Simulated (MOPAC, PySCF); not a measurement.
Constitutional and geometric isomers with formula H4Si2. Isolated molecules, 0 K electronic values unless said otherwise. Strings in code marks are SMILES.

Quantity: electronic energy of isomers of H4Si2 relative to `[SiH2]=[SiH2]`, in kJ/mol. Semi-empirical values (MOPAC) are differences of heats of formation.

Level 1: BP86/6-31G* // B3LYP-D3(BJ)/def2-TZVP (PySCF)
Level 2: PBE/6-31G* // B3LYP-D3(BJ)/def2-TZVP (PySCF)
Level 3: AM1 // B3LYP-D3(BJ)/def2-TZVP (MOPAC)
Level 4: PM3 // B3LYP-D3(BJ)/def2-TZVP (MOPAC)

```json
[
 {"species": "`[SiH][SiH3]`", "level 1": "36.24", "level 2": "38.81", "level 3": "91.9", "level 4": "39.22"}
]
```
